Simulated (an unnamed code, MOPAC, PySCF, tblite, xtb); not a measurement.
Energy landscape of CH3, doublet: map of symmetric stretch and umbrella angle. Scanned: C-H bond length and angle between the C-H bonds and the threefold axis (90 = planar).

Levels: GFN2-xTB, 300 K electronic temperature (tblite); UHF/def2-SVP (PySCF); FCI/cc-pVDZ = full CI/cc-pVDZ, frozen core (unnamed code); UHF/cc-pVDZ (unnamed code); MP2/cc-pVDZ = MP2 on UHF/cc-pVDZ, frozen core (unnamed code); CCSD/cc-pVDZ = CCSD on UHF/cc-pVDZ, frozen core in the unnamed code; CCSD(T)/cc-pVDZ = CCSD(T) on UHF/cc-pVDZ, frozen core in the unnamed code; CASSCF(7,7)/cc-pVDZ (unnamed code); MRCISD+Q/cc-pVDZ = FIC MRCISD+Q on CASSCF(7,7)/cc-pVDZ, frozen core run with the unnamed code; NEVPT2/cc-pVDZ = SC NEVPT2 on CASSCF(7,7)/cc-pVDZ, frozen core (unnamed code); NEVPT4(SD)/cc-pVDZ = FIC NEVPT4(SD) on CASSCF(7,7)/cc-pVDZ, frozen core in the unnamed code; CCSDT/cc-pVDZ = CCSDT on UHF/cc-pVDZ, frozen core in the unnamed code; CCSDT(Q)/cc-pVDZ = CCSDT(Q) on UHF/cc-pVDZ, frozen core (unnamed code); UKS-CAM-B3LYP/cc-pVDZ = unrestricted CAM-B3LYP/cc-pVDZ (unnamed code); UKS-PBE/cc-pVDZ = unnamed code with unrestricted PBE/cc-pVDZ; PM7, unrestricted, heats of formation (MOPAC); PM6, unrestricted, heats of formation (MOPAC); GFN1-xTB (xtb); UKS-B3LYP/6-31G* = unrestricted B3LYP/6-31G*, spherical d run with PySCF; UMP2/6-31G* = PySCF with unrestricted MP2 (frozen core)/6-31G*, spherical d; UHF/LANL2DZ = unrestricted Hartree-Fock/LANL2DZ in PySCF; UKS-LDA (SVWN5)/6-31G* = PySCF 2.14.0 with unrestricted LDA (SVWN5)/6-31G*, spherical d.

Energies in mEh at chosen points (x: C-H bond length (Å); y: angle between the C-H bonds and the threefold axis (90 = planar) (°)), relative to x = 1.11, y = 90:

```json
[
 {"method": "GFN2-xTB", "(1, 93.39)": "7.7", "(1, 101.53)": "11.2", "(1.06, 101.53)": "-0.6", "(1, 122.07)": "60.2", "(1.15, 130)": "83.9", "(1.06, 98.79)": "-1.9", "(1.29, 106.56)": "59.6"},
 {"method": "UHF", "(1, 93.39)": "14.7", "(1, 101.53)": "17.7", "(1.06, 101.53)": "1.6", "(1, 122.07)": "70.3", "(1.15, 130)": "96.1", "(1.06, 98.79)": "0.3", "(1.29, 106.56)": "64.6"},
 {"method": "FCI/cc-pVDZ", "(1, 93.39)": "21.4", "(1, 101.53)": "24.8", "(1.06, 101.53)": "4.9", "(1, 122.07)": "75.1", "(1.15, 130)": "86.5", "(1.06, 98.79)": "3.5", "(1.29, 106.56)": "53.2"},
 {"method": "UHF/cc-pVDZ", "(1, 93.39)": "15.1", "(1, 101.53)": "18.1", "(1.06, 101.53)": "1.6", "(1, 122.07)": "70.9", "(1.15, 130)": "95.5", "(1.06, 98.79)": "0.4", "(1.29, 106.56)": "63.5"},
 {"method": "MP2/cc-pVDZ", "(1, 93.39)": "19.1", "(1, 101.53)": "22.4", "(1.06, 101.53)": "3.7", "(1, 122.07)": "72.7", "(1.15, 130)": "87.7", "(1.06, 98.79)": "2.4", "(1.29, 106.56)": "57.3"},
 {"method": "CCSD/cc-pVDZ", "(1, 93.39)": "20.9", "(1, 101.53)": "24.3", "(1.06, 101.53)": "4.6", "(1, 122.07)": "74.9", "(1.15, 130)": "87.6", "(1.06, 98.79)": "3.3", "(1.29, 106.56)": "54.4"},
 {"method": "CCSD(T)/cc-pVDZ", "(1, 93.39)": "21.3", "(1, 101.53)": "24.7", "(1.06, 101.53)": "4.8", "(1, 122.07)": "75.0", "(1.15, 130)": "86.7", "(1.06, 98.79)": "3.5", "(1.29, 106.56)": "53.5"},
 {"method": "CASSCF(7,7)/cc-pVDZ", "(1, 93.39)": "24.1", "(1, 101.53)": "27.0", "(1.06, 101.53)": "5.8", "(1, 122.07)": "75.9", "(1.15, 130)": "83.3", "(1.06, 98.79)": "4.7", "(1.29, 106.56)": "46.4"},
 {"method": "MRCISD+Q/cc-pVDZ", "(1, 93.39)": "21.3", "(1, 101.53)": "24.6", "(1.06, 101.53)": "4.8", "(1, 122.07)": "75.0", "(1.15, 130)": "86.5", "(1.06, 98.79)": "3.5", "(1.29, 106.56)": "53.4"},
 {"method": "NEVPT2/cc-pVDZ", "(1, 93.39)": "22.2", "(1, 101.53)": "25.7", "(1.06, 101.53)": "5.5", "(1, 122.07)": "75.9", "(1.15, 130)": "85.7", "(1.06, 98.79)": "4.1", "(1.29, 106.56)": "51.7"},
 {"method": "NEVPT4(SD)/cc-pVDZ", "(1, 93.39)": "21.4", "(1, 101.53)": "24.8", "(1.06, 101.53)": "4.9", "(1, 122.07)": "75.1", "(1.15, 130)": "86.3", "(1.06, 98.79)": "3.6", "(1.29, 106.56)": "53.1"},
 {"method": "CCSDT/cc-pVDZ", "(1, 93.39)": "21.3", "(1, 101.53)": "24.7", "(1.06, 101.53)": "4.9", "(1, 122.07)": "75.1", "(1.15, 130)": "86.5", "(1.06, 98.79)": "3.5", "(1.29, 106.56)": "53.2"},
 {"method": "CCSDT(Q)/cc-pVDZ", "(1, 93.39)": "21.4", "(1, 101.53)": "24.8", "(1.06, 101.53)": "4.9", "(1, 122.07)": "75.1", "(1.15, 130)": "86.5", "(1.06, 98.79)": "3.5", "(1.29, 106.56)": "53.2"},
 {"method": "UKS-CAM-B3LYP/cc-pVDZ", "(1, 93.39)": "18.7", "(1, 101.53)": "22.3", "(1.06, 101.53)": "4.1", "(1, 122.07)": "72.3", "(1.15, 130)": "87.7", "(1.06, 98.79)": "2.7", "(1.29, 106.56)": "56.3"},
 {"method": "UKS-PBE/cc-pVDZ", "(1, 93.39)": "22.0", "(1, 101.53)": "25.5", "(1.06, 101.53)": "5.5", "(1, 122.07)": "73.0", "(1.15, 130)": "82.0", "(1.06, 98.79)": "4.2", "(1.29, 106.56)": "50.0"},
 {"method": "PM7", "(1, 93.39)": "1.6", "(1, 101.53)": "8.4", "(1.06, 101.53)": "2.2", "(1, 122.07)": "70.3", "(1.15, 130)": "103.1", "(1.06, 98.79)": "-0.6", "(1.29, 106.56)": "74.7"},
 {"method": "PM6", "(1, 93.39)": "2.5", "(1, 101.53)": "9.3", "(1.06, 101.53)": "2.7", "(1, 122.07)": "70.0", "(1.15, 130)": "99.9", "(1.06, 98.79)": "-0.2", "(1.29, 106.56)": "74.5"},
 {"method": "GFN1-xTB", "(1, 93.39)": "10.3", "(1, 101.53)": "12.9", "(1.06, 101.53)": "-0.3", "(1, 122.07)": "55.2", "(1.15, 130)": "75.7", "(1.06, 98.79)": "-1.2", "(1.29, 106.56)": "59.3"},
 {"method": "UKS-B3LYP/6-31G*", "(1, 93.39)": "15.1", "(1, 101.53)": "18.5", "(1.06, 101.53)": "2.4", "(1, 122.07)": "69.2", "(1.15, 130)": "91.3", "(1.06, 98.79)": "1.1", "(1.29, 106.56)": "58.5"},
 {"method": "UMP2/6-31G*", "(1, 93.39)": "13.7", "(1, 101.53)": "16.9", "(1.06, 101.53)": "1.4", "(1, 122.07)": "69.5", "(1.15, 130)": "95.0", "(1.06, 98.79)": "0.1", "(1.29, 106.56)": "62.9"},
 {"method": "UHF/LANL2DZ", "(1, 93.39)": "11.4", "(1, 101.53)": "15.4", "(1.06, 101.53)": "1.1", "(1, 122.07)": "74.3", "(1.15, 130)": "105.3", "(1.06, 98.79)": "-0.5", "(1.29, 106.56)": "67.8"},
 {"method": "UKS-LDA (SVWN5)/6-31G*", "(1, 93.39)": "19.6", "(1, 101.53)": "23.1", "(1.06, 101.53)": "4.6", "(1, 122.07)": "70.8", "(1.15, 130)": "85.2", "(1.06, 98.79)": "3.3", "(1.29, 106.56)": "53.0"}
]
```
